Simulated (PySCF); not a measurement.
Gas-phase reaction: 3 BF₂ + FO + 2 HBO₂ → BF₃.H₂O + 4 BOF

Method: PySCF energies plus ideal-gas RRHO corrections (1 bar). † marks an energy on the PBE0/def2-TZVP geometry and frequencies. MP2 and CCSD(T) freeze the core. Open shells (unrestricted): BF₂ (multiplicity 2), FO (multiplicity 2); the rest are closed-shell singlets. Spin-orbit splitting is ignored; it lowers the true energy and changes the entropy of FO. B3LYP is the form with VWN-RPA correlation. Adducts (BF₃.H₂O) have no counterpoise correction, and HF, PBE, BLYP, B3LYP and PBE0 lack dispersion. BF₃.H₂O: computed as isolated molecules; such fragments, hydroxides, amides, oligomers or adducts are transient or little studied in the gas. MP2 isn't extrapolated to the basis-set limit. CCSD(T) isn't extrapolated to the basis-set limit.

```tsv
level	ΔH°(298 K), kJ
B3LYP/def2-TZVP†	-1186
CCSD(T)/def2-SVP†	-1262
M06-2X/def2-TZVP†	?
MP2/def2-SVP†	?
PBE0/def2-SVP†	?
LDA/def2-TZVP†	-1270
```

### Question
What belongs in the gaps?

### Answer

- M06-2X/def2-TZVP†, ΔH°(298 K), kJ: -1225
- MP2/def2-SVP†, ΔH°(298 K), kJ: -1323
- PBE0/def2-SVP†, ΔH°(298 K), kJ: -1200
